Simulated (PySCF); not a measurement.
Gas-phase reaction: SbH3 + 5 HF → SbF5 + 4 H2

Method: PySCF energies plus ideal-gas RRHO corrections (1 bar). † marks an energy on the PBE0/def2-TZVP geometry and frequencies; other levels use their own. CCSD(T) freezes the core. All species are closed-shell singlets. Sb: scalar-relativistic def2 core potential, no spin-orbit coupling. CCSD(T) isn't extrapolated to the basis-set limit.

CCSD(T)/def2-SVP† gives ΔH°(298 K) = 41 kJ.

### Question
What do ωB97X-V/def2-TZVP†, PBE0/def2-TZVP, BLYP/def2-TZVP† give?

### Answer
ωB97X-V/def2-TZVP†: -86 kJ; PBE0/def2-TZVP: -24 kJ; BLYP/def2-TZVP†: -73 kJ. For scale, ΔH°(298 K) is 41 kJ at this level, -62 kJ at ωB97M-V/def2-TZVP†, and runs from -126 to 43 kJ over the 17 levels computed.
